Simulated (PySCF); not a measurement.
Gas-phase reaction: 2 O2 + SiF4 + 3 SiH3 = 2 SiF2(OH)2 + Si2H5

Method: PySCF energies (xtb for GFN2) plus ideal-gas RRHO corrections (1 bar). † marks an energy on the PBE0/def2-TZVP geometry and frequencies; other levels use their own. MP2 and CCSD(T) freeze the core. Open shells (unrestricted): O2 (multiplicity 3), SiH3 (multiplicity 2), Si2H5 (multiplicity 2); the rest are closed-shell singlets. GFN2 has no spin-polarisation term. B3LYP is the form with VWN-RPA correlation. No R ln 2 is added for the mirror-image form of SiF2(OH)2. SiF2(OH)2, Si2H5: computed as isolated molecules; such fragments, hydroxides, amides, oligomers or adducts are transient or little studied in the gas. MP2 isn't extrapolated to the basis-set limit; its ΔH°(298 K) is -1552.7 kJ in def2-SVP and -1730.7 kJ in def2-TZVPP. CCSD(T) isn't extrapolated to the basis-set limit; its ΔH°(298 K) is -1496.9 kJ in def2-SVP and -1665.4 kJ in def2-TZVPP. The harmonic model lacks anharmonicity and excited electronic states, which grow with temperature; levels with a mode under 35 cm⁻¹ are left out. Internal rotation in SiF2(OH)2, Si2H5 is treated as a harmonic vibration of one conformer, which makes the entropy rough.

```
level               ΔE electronic, kJ  ΔH°(298 K), kJ  ΔS°(298 K), J/K  ΔG°(2500 K), kJ
------------------  -----------------  --------------  ---------------  ---------------
B3LYP/def2-TZVP†                -1625           -1569             -402             -654
CCSD(T)/def2-SVP†               -1553           -1497             -402             -582
GFN2-xTB                        -2090           -2044             -398            -1135
MP2/def2-TZVPP†                 -1787           -1731             -402             -816
PBE/def2-SVP                    -1504           -1451             -396             -552
LDA/def2-TZVP†                  -1803           -1748             -402             -833
ωB97M-V/def2-TZVP†              -1726           -1670             -402             -755
```
ΔH° is lowest at GFN2-xTB and highest at PBE/def2-SVP. No reference value is set beside these.
